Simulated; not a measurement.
## Sr2C (model cell, started as cuprite): following an unstable mode

Aim: this structure of Sr2C (model cell, started as cuprite) is to be tested for unstable modes, and one is followed downhill.

Calculated with an electronic-structure code; DFT PBE, scalar-relativistic, plane waves, PAW.

The structure was built from a prototype and need not be the compound's stable phase.

## 1. The starting structure

Symmetry: Pn-3m, No. 224, cubic system. Conventional cell: a = 5.991 Å, b = 5.991 Å, c = 5.991 Å, α = 90.00°, β = 90.00°, γ = 90.00°. Nearest to C lie 4 Sr at 2.59 Å. Nearest to Sr lie 2 C at 2.59 Å. Farther neighbours are not listed.

## 2. Linear response at the zone centre

The cell comes from relaxations at this level that are not shown. The zone centre is the only wavevector solved here; it holds the modes that light can see, as far as symmetry allows. No field response is asked, since the mesh shows no gap.

Input file input.yaml:

```yaml
crystal:
  lattice:
    - [5.9912354486, 0.0, 0.0]
    - [0.0, 5.9912354486, 0.0]
    - [0.0, 0.0, 5.9912354486]
  atoms:
    - { symbol: C, position: [0.0, 0.0, 0.0] }
    - { symbol: C, position: [0.5, 0.5, 0.5] }
    - { symbol: Sr, position: [0.25, 0.25, 0.25] }
    - { symbol: Sr, position: [0.75, 0.75, 0.25] }
    - { symbol: Sr, position: [0.75, 0.25, 0.75] }
    - { symbol: Sr, position: [0.25, 0.75, 0.75] }
kpoints:
  mp_grid: { grid: [6, 6, 6] }
hamiltonian:
  xc: pbe
scf:
  occupations: { method: methfessel_paxton, width: 0.15 }
output:
  eigenvalues: true
phonons:
  method: dfpt
```

Started as:

```
dft run input.yaml --threads 8 --pin off --max-ram 14336MiB --backend cpu --events-out ev --progress --plain --runs-dir out
```

Numbers of over 12 decimals in the logs are rounded to 6 here.

Output:

```text
Engine: dft, aarch64-unknown-linux-gnu
Pseudopotentials: kind: paw
Pseudopotential: C, paw, valence charge 4, recommended cutoff 420 eV (normal), C.paw
Pseudopotential: Sr, paw, valence charge 10, recommended cutoff 420 eV (normal), Sr.paw
Functional definition: PBE
  parameter kappa = 0.804
  parameter beta = 0.066725
  exchange = pbe_x(kappa = kappa, mu = beta*pi^2/3)
  correlation = pbe_c(beta = beta)
Crystal: 6 atoms, lattice volume = 215.055 Å³
Basis set: ecut = 420 eV, 4169 PW (Γ), exchange–correlation on 96×96×96 points (8 copies of the dense FFT grid, shifted against one another)
Bands: 30, of which v1, the nominal top of the filled ones, is band 24 counted from 1 (23 counted from 0)
Symmetry: 48 space group operations
k-points: 68 of 216 (irreducible under 2 space group operations, time reversal used)
Non-local potential: C, projectors of the file, l = 0: 2, l = 1: 2, l = 2: 1
Non-local potential: Sr, projectors of the file, l = 0: 3, l = 1: 2, l = 2: 2
PAW form: soft (Blöchl's): semilocal exchange-correlation on the pseudo side does not see the compensation charge
PAW one-centre angular grid: C, 110 points (default); XC on 64 Gauss nodes
PAW one-centre angular grid: Sr, 110 points (default); XC on 64 Gauss nodes
Initial density: superposition of atomic densities (neutral atoms: chi_scale 0, normalization atom), corrected by the library's trained network
Initial wavefunctions: pseudopotential atomic-orbital guess
Functional: x = pbe(κ = 0.804, μ = 0.219515), c = pbe(β = 0.066725)
SCF iter   1: F=—  HF=-14673.558683 eV  |F-HF|=—  |Δ(HF+E_count)|=         —  Δρ=4.73e-3  dr2=1.40e-1  ethr=1.77e-3  ⟨swp⟩=10.5  Hψ=12377  notcnv=0
preconditioner: auto → Kerker (q_TF=auto, 2.125 Å⁻¹)  [metal: Δε(μ)=0.026 eV  Ē_g=3.913 eV  σ=0.150 eV  W_gap=0.15  n_scr=32 (ndim 8)  ℏωp=10.1 eV  f_vac=0.000  D(μ)=5.88/eV (n_scr^D=32)]
SCF iter   2: F=—  HF=-14673.543206 eV  |F-HF|=—  |Δ(HF+E_count)|=   1.55e-2  S|Δr|=    0.00e0  Δρ=1.62e-3  dr2=1.67e-2  ethr=2.92e-4  ⟨swp⟩=1.0  Hψ=2584  notcnv=0
SCF iter   3: F=—  HF=-14673.542076 eV  |F-HF|=—  |Δ(HF+E_count)|=   1.13e-3  S|Δr|=    0.00e0  Δρ=5.45e-4  dr2=1.52e-3  ethr=3.49e-5  ⟨swp⟩=2.1  Hψ=2357  notcnv=0
SCF iter   4: F=—  HF=-14673.542196 eV  |F-HF|=—  |Δ(HF+E_count)|=   1.21e-4  S|Δr|=    0.00e0  Δρ=2.36e-4  dr2=2.17e-4  ethr=3.17e-6  ⟨swp⟩=2.3  Hψ=2763  notcnv=0
SCF iter   5: F=—  HF=-14673.542216 eV  |F-HF|=—  |Δ(HF+E_count)|=   1.97e-5  S|Δr|=    0.00e0  Δρ=4.34e-5  dr2=4.45e-6  ethr=4.52e-7  ⟨swp⟩=2.1  Hψ=2643  notcnv=0
SCF iter   6: F=—  HF=-14673.542122 eV  |F-HF|=—  |Δ(HF+E_count)|=   9.38e-5  S|Δr|=    0.00e0  Δρ=9.14e-6  dr2=1.69e-7  ethr=9.27e-9  ⟨swp⟩=2.2  Hψ=3547  notcnv=0
SCF iter   7: F=—  HF=-14673.542122 eV  |F-HF|=—  |Δ(HF+E_count)|=   1.52e-7  S|Δr|=    0.00e0  Δρ=2.65e-6  dr2=1.61e-8  ethr=3.53e-10  ⟨swp⟩=2.3  Hψ=2983  notcnv=0
SCF iter   8: F=—  HF=-14673.542122 eV  |F-HF|=—  |Δ(HF+E_count)|=   4.54e-9  S|Δr|=    0.00e0  Δρ=6.70e-7  dr2=1.29e-9  ethr=3.36e-11  ⟨swp⟩=2.0  Hψ=2588  notcnv=0
SCF iter   9: F=—  HF=-14673.542122 eV  |F-HF|=—  |Δ(HF+E_count)|=  4.97e-10  S|Δr|=    0.00e0  Δρ=1.60e-7  dr2=1.05e-10  ethr=2.68e-12  ⟨swp⟩=2.7  Hψ=3461  notcnv=0
SCF iter  10: F=-14673.542122 eV  HF=-14673.542122 eV  |F-HF|=3.64e-12  |Δ(HF+E_count)|=  1.09e-11  S|Δr|=    0.00e0  Δρ=2.80e-8  dr2=2.02e-12  ethr=1.00e-12  ⟨swp⟩=8.7  Hψ=11150  notcnv=0
SCF 1 converged in 10 iterations: F = -14673.542122 eV  dr2 = 2.02e-12
  greatest PAW one-centre occupation: 0.987 electrons in one spin orbital (limit 2), on the Sr atom at site 3 (counted from 0), in its partial waves of l = 0
DFPT response loops at Γ: preconditioner auto → Kerker (q_TF=auto, 2.125 Å⁻¹) (partly filled bands, converged f_vac=0.000); β = 1.00, the filter's whole step (`scf.mixing.beta` (0.50) is not read by the response loops under this deck's `scf.mixing.preconditioner`; to damp them name `kerker` or `kerker_dos`, under which they read `scf.mixing.beta`, and type it under 1.00, their step now; both keys bind the ground state too); Broyden in place of MSR1
SCF converged after 10 iterations
Stability not checked: this state was not tested for a lower state beside it, because cold or Methfessel-Paxton smearing, or corrected tetrahedra, fill the levels in a way that the test cannot read (fill_not_monotonic; see scf.lower_state_search)
Free energy (F): -14673.542122 eV
Harris-Foulkes:  -14673.542122 eV  (|F-HF|=3.64e-12)
Internal energy: -14673.544829 eV  (E = F + TS)
E sigma→0 (E₀):  -14673.542799 eV
Entropy (-TS):   0.002706 eV (0.451 meV/atom)
Fermi energy:    5.274342 eV
--- Per-component energies (eV) ---
  E_band       = -492.210460
  E_kinetic    = 1139.055496
  E_local      = -3278.708844  (includes V_loc(G=0)·N_el)
  E_nonlocal   = 864.229955
  E_hartree    = 856.692712
  E_xc         = -782.223491
  E_vxc        = -757.564037  (∫ρ·V_xc dr)
  E_paw        = -10974.550974  (= ΣΔE_a)
  E_vpaw       = -172.608519  (= ΣTr[D̂ρ^β])
  E_aug_tail   = 0.000004  (compensation charges beyond the density's cutoff)
  E_ewald      = -2498.039687
  E_smearing   = 0.002706  (= −TS)
  E_closure    = 0.000000  (closes the sum)
  Σ components = -14673.542122   (vs F -14673.542122, Δ=0.00e0)
--- Band table (eV; the first three rows and the last of 68) ---
  k-point 0: bands = [... 20 lower, 3.6068, 3.6068, 5.7639, 5.7639, 5.7639, 6.2375, 6.2375, 6.7117, ... 2 higher]
  k-point 1: bands = [... 20 lower, 3.7188, 3.7188, 5.5182, 5.5182, 5.5679, 6.2730, 6.3974, 6.5436, ... 2 higher]
  k-point 2: bands = [... 20 lower, 4.0338, 4.0338, 5.0354, 5.0354, 5.3881, 5.8602, 6.3782, 6.7380, ... 2 higher]
  k-point 67: bands = [... 20 lower, 3.7012, 4.7986, 4.7986, 4.7986, 5.6495, 5.6495, 5.6495, 7.9783, ... 2 higher]
--- Phonons (Γ-DFPT): 2 representative perturbations + reference, on 68 of 216 k-points (Σ response iterations 7) ---
  k mesh reduced under 2 symmetry operations, with k and −k counted as one. Each operation leaves every solved perturbation unchanged. A smaller set is not used because it would not reduce the number of displacements times k-points to solve
  ASR residual: 6.591e-5 → 0.000e0 eV/Å²; symmetrization residual: 6.815e-7 eV/Å²
  ASR residual per site (eV/Å²): 2.59e-5 2.59e-5 6.59e-5 6.59e-5 6.59e-5 6.59e-5
  Γ frequencies (cm⁻¹): -91.88 -91.88 -91.88 0.00 0.00 0.00 66.67 66.67 66.67 106.25 106.25 148.88 288.52 288.52 288.52 319.98 319.98 319.98
  non-analytic LO–TO correction: not included (Born effective charges unavailable; polar crystals: no LO–TO splitting at Γ)
```

Elapsed: 23 s, on 8 threads of Arm Neoverse V1, shared host; peak memory 1.8 GiB; 2.9 min of CPU time.

The column dr2 measures how far the density is from self-consistency, as an energy; F and HF (Harris–Foulkes) agree once it is small.

This step gave:

```
volume per atom                                         : 35.84 Å³
gap on the k-mesh                                       : 0 eV
sum-rule residual before enforcement                    : 6.59e-5 eV/Å²
point group                                             : m-3m
highest optical mode at the zone centre (no LO-TO term) : 320.0 cm⁻¹
lowest optical zone-centre mode                         : -91.88 cm⁻¹
```

Patterns of degenerate modes are one choice out of their space. The modes at Γ (shares of kinetic energy by element, %) (negative means imaginary):

| mode | frequency (cm⁻¹) | symmetry | C % | Sr % |
| --- | --- | --- | --- | --- |
| 1 | -91.9 | T1u | 22 | 78 |
| 2 | -91.9 | T1u | 22 | 78 |
| 3 | -91.9 | T1u | 22 | 78 |
| 4 | 0.0 | acoustic | 6 | 94 |
| 5 | 0.0 | acoustic | 6 | 94 |
| 6 | 0.0 | acoustic | 6 | 94 |
| 7 | 66.7 | T2u | 0 | 100 |
| 8 | 66.7 | T2u | 0 | 100 |
| 9 | 66.7 | T2u | 0 | 100 |
| 10 | 106.2 | Eu | 0 | 100 |
| 11 | 106.2 | Eu | 0 | 100 |
| 12 | 148.9 | A2u | 0 | 100 |
| 13 | 288.5 | T1u | 71 | 29 |
| 14 | 288.5 | T1u | 71 | 29 |
| 15 | 288.5 | T1u | 71 | 29 |
| 16 | 320.0 | T2g | 100 | 0 |
| 17 | 320.0 | T2g | 100 | 0 |
| 18 | 320.0 | T2g | 100 | 0 |

Displacements in mode 1 (-91.9 cm⁻¹), the largest set to 1:
```
C1   0.00  0.23 -1.00
C2   0.00  0.23 -1.00
Sr3 -0.26 -0.36  0.15
Sr4  0.42  0.33 -0.01
Sr5 -0.42  0.33 -0.01
Sr6  0.26 -0.36  0.15
```

Displacements in mode 11 (106.2 cm⁻¹), the largest set to 1:
```
C1   0.00  0.00  0.00
C2   0.00  0.00  0.00
Sr3 -0.27  1.00 -0.73
Sr4  0.27 -1.00 -0.73
Sr5  0.27  1.00  0.73
Sr6 -0.27 -1.00  0.73
```

Before it was imposed, the acoustic sum rule was missed by 6.6e-5 eV/Å². Small misses are needed for a sound result but don't prove that mesh and cutoff are converged. The lowest optical mode is imaginary, 91.9i cm⁻¹, so the energy falls along it.

## 3. The mode frozen in, largest atomic shift 0 Å

The mode followed lies at Γ with frequency 91.9i cm⁻¹ and is 3-fold degenerate, the softest among the wavevectors solved. At small amplitude the distorted cell has space group no. 160 by a symmetry search on the positions. The undistorted cell that holds it gives the zero of energy on the same k mesh.

Changes to input.yaml since step 2:

```diff
@@ -19,4 +19,4 @@
 output:
+  forces: true
+  stress: true
   eigenvalues: true
-phonons:
-  method: dfpt
```

Output:

```text
[...]
Crystal: 6 atoms, lattice volume = 215.055 Å³
Basis set: ecut = 420 eV, 4169 PW (Γ), exchange–correlation on 90×90×90 points (8 copies of the dense FFT grid, shifted against one another)
Bands: 30, of which v1, the nominal top of the filled ones, is band 24 counted from 1 (23 counted from 0)
Symmetry: 48 space group operations
[...]
k-points: 20 of 216
[...]
k-point 0: bands = [... 20 lower, 3.6068, 3.6068, 5.7639, 5.7639, 5.7639, 6.2375, 6.2375, 6.7117, ... 2 higher]
  k-point 1: bands = [... 20 lower, 3.7188, 3.7188, 5.5182, 5.5182, 5.5679, 6.2730, 6.3974, 6.5436, ... 2 higher]
  k-point 2: bands = [... 20 lower, 4.0338, 4.0338, 5.0354, 5.0354, 5.3881, 5.8602, 6.3782, 6.7380, ... 2 higher]
  k-point 19: bands = [... 20 lower, 3.7012, 4.7986, 4.7986, 4.7986, 5.6495, 5.6495, 5.6495, 7.9783, ... 2 higher]
[key lines of the parts left out:]
SCF converged after 7 iterations
Free energy (F): -14673.542122 eV
Fermi energy:    5.274339 eV
P = ⅓ Tr σ = -0.0031 GPa (-0.031 kbar)
```

It took 1.1 s on 8 threads; peak memory 0.66 GiB.

Numbers from this step:

- pressure: -0.003117 GPa
- energy from the undistorted cell: 0 meV/atom

The run ends at a pressure of 0.00 GPa.

## 4. The mode frozen in, largest atomic shift 0.45 Å

The atoms are moved along the unstable eigenvector, the largest shift by 0.45 Å, with the cell fixed.

input.yaml, the sections that differ from step 3:

```yaml
crystal:
  lattice:
    - [5.9912354486, 0.0, 0.0]
    - [0.0, 5.9912354486, 0.0]
    - [0.0, 0.0, 5.9912354486]
  atoms:
    - { symbol: C, position: [-0.0433646154, -0.0433646154, 0.0433646154] }
    - { symbol: C, position: [0.4566353846, 0.4566353846, 0.5433646154] }
    - { symbol: Sr, position: [0.2529722232, 0.2529722232, 0.2172297509] }
    - { symbol: Sr, position: [0.7231741973, 0.7231741973, 0.2768258027] }
    - { symbol: Sr, position: [0.7827702491, 0.2529722232, 0.7470277768] }
    - { symbol: Sr, position: [0.2529722232, 0.7827702491, 0.7470277768] }
# kpoints, hamiltonian, scf, output: as in step 3
```

Output:

```text
[...]
Crystal: 6 atoms, lattice volume = 215.055 Å³
Basis set: ecut = 420 eV, 4169 PW (Γ), exchange–correlation on 90×90×90 points (8 copies of the dense FFT grid, shifted against one another)
Bands: 30, of which v1, the nominal top of the filled ones, is band 24 counted from 1 (23 counted from 0)
Symmetry: 6 space group operations
[...]
k-points: 32 of 216 (time reversal used)
[...]
k-point 0: bands = [... 20 lower, 3.7543, 3.8646, 5.2699, 5.2699, 5.2732, 6.4569, 6.4569, 6.8336, ... 2 higher]
  k-point 1: bands = [... 20 lower, 3.8579, 4.0191, 4.9908, 5.1837, 5.4946, 6.4475, 6.4712, 6.7747, ... 2 higher]
  k-point 2: bands = [... 20 lower, 4.1408, 4.2226, 4.7911, 4.9316, 5.5647, 6.1031, 6.5095, 6.6802, ... 2 higher]
  k-point 31: bands = [... 20 lower, 3.9567, 4.6379, 4.6674, 4.6674, 5.6632, 5.9033, 5.9033, 7.4279, ... 2 higher]
[key lines of the parts left out:]
SCF converged after 8 iterations
Free energy (F): -14673.646817 eV
Fermi energy:    5.233181 eV
P = ⅓ Tr σ = -1.1167 GPa (-11.167 kbar)
```

It took 2.6 s on 8 threads; peak memory 0.62 GiB.

Numbers from this step:

* pressure: -1.117 GPa
* energy from the undistorted cell: -17.64 meV/atom

The energy, extrapolated to zero smearing, is -17.64 meV/atom against the undistorted cell.

The run ends at a pressure of -1.12 GPa, with forces up to 1.2 eV/Å.

## 5. Energy along the mode, all amplitudes (two of the runs are shown above)

An imaginary frequency means negative curvature, so the energy should fall and then rise again as anharmonic terms take over.

This step gave:

- depth at the lowest point sampled: 17.64 meV/atom
- largest atomic shift at that point: 0.45 Å

The energy from the parent by largest atomic shift:

| largest atomic shift (Å) | energy from the parent (meV/atom) |
| --- | --- |
| 0.000 | 0 |
| 0.040 | -0.463 |
| 0.080 | -1.82 |
| 0.140 | -5.18 |
| 0.220 | -10.9 |
| 0.320 | -17.4 |
| 0.450 | -17.6 |
| 0.600 | -1.05 |

Displacement at unit largest shift by atom:

| atom | x (Å) | y (Å) | z (Å) | size |
| --- | --- | --- | --- | --- |
| C1 | -0.577 | -0.577 | 0.577 | 0.999 |
| C2 | -0.577 | -0.577 | 0.577 | 0.999 |
| Sr3 | 0.040 | 0.040 | -0.436 | 0.440 |
| Sr4 | -0.357 | -0.357 | 0.357 | 0.618 |
| Sr5 | 0.436 | 0.040 | -0.040 | 0.440 |
| Sr6 | 0.040 | 0.436 | -0.040 | 0.440 |

The lowest of the steps tried is at 0.45 Å, 17.6 meV/atom below the parent; the bottom of the well need not coincide with a step.

(Continued in part 2 of 2.)

[Logs are printed without paths, hosts, clocks, repeated set-up lines and the standing remarks that a program may print on its own settings, such as how far it seeks lower states.]

[Hosts, paths, dates, database ids (printed as entryN), source tags and the programs' standing remarks are cut or masked in the printed files.]
